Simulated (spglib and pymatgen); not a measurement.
Cs2GeSe4 structure problem

Given:

```yaml
crystal:
  lattice:
    - [7.73410, -3.86897, 0.00000]
    - [7.73410, 3.86897, 0.00000]
    - [-5.37900, 0.00000, 8.73469]
  atoms:
    - { symbol: Cs, position: [0.15897, 0.15897, 0.28644] }
    - { symbol: Cs, position: [0.84103, 0.84103, 0.71356] }
    - { symbol: Cs, position: [0.40821, 0.40821, 0.14204] }
    - { symbol: Cs, position: [0.59179, 0.59179, 0.85796] }
    - { symbol: Ge, position: [0.15722, 0.15722, 0.70274] }
    - { symbol: Ge, position: [0.84278, 0.84278, 0.29726] }
    - { symbol: Se, position: [0.33380, 0.83822, 0.53428] }
    - { symbol: Se, position: [0.66620, 0.16178, 0.46572] }
    - { symbol: Se, position: [0.16178, 0.66620, 0.46572] }
    - { symbol: Se, position: [0.83822, 0.33380, 0.53428] }
    - { symbol: Se, position: [0.12580, 0.12580, 0.89709] }
    - { symbol: Se, position: [0.87420, 0.87420, 0.10291] }
    - { symbol: Se, position: [0.31522, 0.31522, 0.73035] }
    - { symbol: Se, position: [0.68478, 0.68478, 0.26965] }
```

Question: Find the space group, the conventional cell and the occupied Wyckoff positions.

Answer: Monoclinic, point group 2/m, Pearson symbol mS28; the primitive cell holds 14 atoms. Sites, in one of the equivalent choices of origin:

Space group C2/m (No. 12); a = 15.468 Å, b = 7.738 Å, c = 10.258 Å, α = γ = 90.00°, β = 121.63°

```
atom  site  symmetry       x       y       z
----  ----  --------  ------  ------  ------
Cs      4i         m  0.1590  0.0000  0.2864
Cs      4i         m  0.4082  0.0000  0.1420
Ge      4i         m  0.1572  0.0000  0.7027
Se      8j         1  0.0860  0.2478  0.5343
Se      4i         m  0.3742  0.5000  0.1029
Se      4i         m  0.1848  0.5000  0.2696
```

Coordinates from mp-1104024 of the Materials Project (computed, not measured). Worked out with spglib and pymatgen to 0.01 Å.
